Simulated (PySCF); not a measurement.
PySCF job for AlCl2, SMILES [Cl][Al+][Cl], charge +1, TDA-ωB97X/def2-SVPD. Geometry optimised at TPSSh-D3(BJ)/def2-TZVP. The spin state was assumed, not searched. The isomer is the one that the SMILES or the coordinates give; other isomers of the formula were not compared.

```python
import numpy as np
from pyscf import gto, scf, dft, tdscf

mol = gto.M(
    atom='''
    Al    0.00000000    0.00000000    0.00000000
    Cl    0.00000000    0.00000000   -2.00208231
    Cl    0.00000000    0.00000000    2.00208231
    ''',
    basis='def2-SVPD',
    charge=1,
    spin=0,
    symmetry=True,
    symmetry_subgroup='D2h',
    max_memory=1600,
    verbose=4,
)
mf = dft.RKS(mol, xc='wb97x').density_fit(auxbasis='def2-universal-jkfit')
mf.grids.level = 3
mf.conv_tol = 1e-9
mf.max_cycle = 100
mf.kernel()
mf.grids = dft.Grids(mol).set(level=1).build(with_non0tab=True)  # coarser grid for the response kernel
td = tdscf.TDA(mf)
td.singlet = True
td.nstates = 10
td.conv_tol = 1e-4
td.kernel(x0=td.get_init_guess(mf, 15))
td.analyze()
tt = tdscf.TDA(mf)
tt.singlet = False
tt.nstates = 4
tt.conv_tol = 1e-4
tt.kernel(x0=tt.get_init_guess(mf, 9))
tt.analyze(verbose=3)
```

Log of the run:

```
PySCF version 2.14.0

[INPUT] verbose = 4
[INPUT] num. atoms = 3
[INPUT] num. electrons = 46
[INPUT] charge = 1
[INPUT] spin (= nelec alpha-beta = 2S) = 0
[INPUT] symmetry True subgroup D2h
[INPUT] Mole.unit = angstrom
[INPUT] Symbol           X                Y                Z      unit          X                Y                Z       unit  Magmom
[INPUT]  1 Al     0.000000000000   0.000000000000   0.000000000000 AA    0.000000000000   0.000000000000   0.000000000000 Bohr   0.0
[INPUT]  2 Cl     0.000000000000   0.000000000000  -2.002082310000 AA    0.000000000000   0.000000000000  -3.783387244737 Bohr   0.0
[INPUT]  3 Cl     0.000000000000   0.000000000000   2.002082310000 AA    0.000000000000   0.000000000000   3.783387244737 Bohr   0.0

nuclear repulsion = 155.019817444259
point group symmetry = Dooh, use subgroup D2h
symmetry origin: [0. 0. 0.]
symmetry axis x: [1. 0. 0.]
symmetry axis y: [0. 1. 0.]
symmetry axis z: [0. 0. 1.]
num. orbitals of irrep Ag = 22
num. orbitals of irrep B1g = 4
num. orbitals of irrep B2g = 8
num. orbitals of irrep B3g = 8
num. orbitals of irrep Au = 2
num. orbitals of irrep B1u = 16
num. orbitals of irrep B2u = 9
num. orbitals of irrep B3u = 9
number of shells = 32
number of NR pGTOs = 132
number of NR cGTOs = 78
basis = def2-SVPD
ecp = {}


[settings echo left out]
init E= -1162.77751577016
HOMO (B2g) = -0.464794757635693  LUMO (Ag) = -0.128747318416918  gap/eV = 9.14432
cycle= 1 E= -1162.19955648377  delta_E= 0.578  |g|= 0.415  |ddm|= 2.32
HOMO (B3g) = -0.681935218779024  LUMO (Ag) = -0.30439073784263  gap/eV = 10.27351
cycle= 2 E= -1162.24933717191  delta_E= -0.0498  |g|= 0.286  |ddm|= 2.12
HOMO (B2g) = -0.687539154773798  LUMO (Ag) = -0.258312674862724  gap/eV = 11.67985
cycle= 3 E= -1162.27351373532  delta_E= -0.0242  |g|= 0.0335  |ddm|= 0.674
HOMO (B3g) = -0.675628305498246  LUMO (Ag) = -0.245834276919377  gap/eV = 11.69529
cycle= 4 E= -1162.27392079471  delta_E= -0.000407  |g|= 0.0092  |ddm|= 0.0866
HOMO (B2g) = -0.677050329835706  LUMO (Ag) = -0.245865855223233  gap/eV = 11.73313
cycle= 5 E= -1162.27396661119  delta_E= -4.58e-05  |g|= 0.00224  |ddm|= 0.0247
HOMO (B2g) = -0.676613239784821  LUMO (Ag) = -0.245684355223925  gap/eV = 11.72617
cycle= 6 E= -1162.27397110204  delta_E= -4.49e-06  |g|= 0.000467  |ddm|= 0.00925
HOMO (B2g) = -0.676663613867442  LUMO (Ag) = -0.245751540165814  gap/eV = 11.72571
cycle= 7 E= -1162.27397137414  delta_E= -2.72e-07  |g|= 0.000106  |ddm|= 0.00264
HOMO (B2g) = -0.676676634283094  LUMO (Ag) = -0.245754029831937  gap/eV = 11.72600
cycle= 8 E= -1162.27397138406  delta_E= -9.93e-09  |g|= 1.2e-05  |ddm|= 0.00046
HOMO (B2g) = -0.676677662184775  LUMO (Ag) = -0.245754543798316  gap/eV = 11.72602
cycle= 9 E= -1162.27397138415  delta_E= -8.41e-11  |g|= 1.53e-06  |ddm|= 4.17e-05
HOMO (B2g) = -0.676677429198033  LUMO (Ag) = -0.245754303002152  gap/eV = 11.72602
Extra cycle  E= -1162.27397138415  delta_E= 1.82e-12  |g|= 4.82e-07  |ddm|= 3.95e-06
converged SCF energy = -1162.27397138415
tot grids = 18984


******** <class 'pyscf.tdscf.rks.TDA'> for <class 'pyscf.df.df_jk.DFSymAdaptedRKS'> ********
nstates = 10 singlet
deg_eia_thresh = 1.000e-03
wfnsym = None
conv_tol = 0.0001
eigh lindep = 1e-12
eigh level_shift = 0
eigh max_cycle = 100


Excitation energies (eV)
[6.05297008 6.05297008 6.49219433 6.49219433 7.67229838 7.73061218
 7.73067192 7.82439987 7.96963852 8.05279168]

** Singlet excitation energies and oscillator strengths **
Excited State   1:  B3g      6.05297 eV    204.83 nm  f=0.0000
      23 -> 24       -0.70104
Excited State   2:  B2g      6.05297 eV    204.83 nm  f=0.0000
      22 -> 24       -0.70104
Excited State   3:  B3u      6.49219 eV    190.97 nm  f=0.0553
      21 -> 24       -0.70117
Excited State   4:  B2u      6.49219 eV    190.97 nm  f=0.0553
      20 -> 24       -0.70117
Excited State   5:   Au      7.67230 eV    161.60 nm  f=0.0000
      22 -> 25        0.49451
      23 -> 26       -0.49451
Excited State   6:   Au      7.73061 eV    160.38 nm  f=0.0000
      22 -> 25        0.49491
      23 -> 26        0.49491
Excited State   7:  B1u      7.73067 eV    160.38 nm  f=0.0000
      22 -> 26       -0.49491
      23 -> 25        0.49491
Excited State   8:  B1u      7.82440 eV    158.46 nm  f=0.0206
      19 -> 24        0.54772
      22 -> 26       -0.30982
      23 -> 25       -0.30982
Excited State   9:  B1g      7.96964 eV    155.57 nm  f=0.0000
      20 -> 26       -0.49354
      21 -> 25        0.49354
Excited State  10:  B1g      8.05279 eV    153.96 nm  f=0.0000
      20 -> 26       -0.49461
      21 -> 25       -0.49461

** Transition electric dipole moments (AU) **
state          X           Y           Z        Dip. S.      Osc.
  1         0.0000      0.0000      0.0000      0.0000      0.0000
  2        -0.0000      0.0000      0.0000      0.0000      0.0000
  3        -0.5898      0.0000      0.0000      0.3479      0.0553
  4         0.0000     -0.5898     -0.0000      0.3479      0.0553
  5         0.0000      0.0000     -0.0000      0.0000      0.0000
  6         0.0000      0.0000     -0.0000      0.0000      0.0000
  7        -0.0000     -0.0000      0.0000      0.0000      0.0000
  8        -0.0000     -0.0000      0.3276      0.1073      0.0206
  9        -0.0000      0.0000      0.0000      0.0000      0.0000
 10        -0.0000     -0.0000      0.0000      0.0000      0.0000

** Transition velocity dipole moments (imaginary part, AU) **
state          X           Y           Z        Dip. S.      Osc.
  1         0.0000     -0.0000      0.0000      0.0000      0.0000
  2        -0.0000      0.0000      0.0000      0.0000      0.0000
  3        -0.1442      0.0000      0.0000      0.0208      0.0581
  4         0.0000     -0.1442     -0.0000      0.0208      0.0581
  5         0.0000      0.0000     -0.0000      0.0000      0.0000
  6         0.0000      0.0000     -0.0000      0.0000      0.0000
  7        -0.0000     -0.0000      0.0000      0.0000      0.0000
  8        -0.0000     -0.0000      0.1471      0.0216      0.0502
  9        -0.0000      0.0000      0.0000      0.0000      0.0000
 10        -0.0000     -0.0000      0.0000      0.0000      0.0000

** Transition magnetic dipole moments (imaginary part, AU) **
state          X           Y           Z
  1         0.6222     -0.0000     -0.0000
  2        -0.0000     -0.6222      0.0000
  3        -0.0000     -0.0000      0.0000
  4        -0.0000      0.0000     -0.0000
  5        -0.0000      0.0000      0.0000
  6        -0.0000      0.0000      0.0000
  7        -0.0000     -0.0000     -0.0000
  8         0.0000     -0.0000     -0.0000
  9         0.0000      0.0000     -0.0000
 10         0.0000     -0.0000     -0.0000


******** <class 'pyscf.tdscf.rks.TDA'> for <class 'pyscf.df.df_jk.DFSymAdaptedRKS'> ********
nstates = 4 triplet
deg_eia_thresh = 1.000e-03
wfnsym = None
conv_tol = 0.0001
eigh lindep = 1e-12
eigh level_shift = 0
eigh max_cycle = 100


Excitation energies (eV)
[5.73534402 5.73534402 6.10477454 6.10477454]

** Triplet excitation energies and oscillator strengths **
Excited State   1:  B2g      5.73534 eV    216.18 nm  f=0.0000
Excited State   2:  B3g      5.73534 eV    216.18 nm  f=0.0000
Excited State   3:  B3u      6.10477 eV    203.09 nm  f=0.0000
Excited State   4:  B2u      6.10477 eV    203.09 nm  f=0.0000
```

Self-consistency was reached.
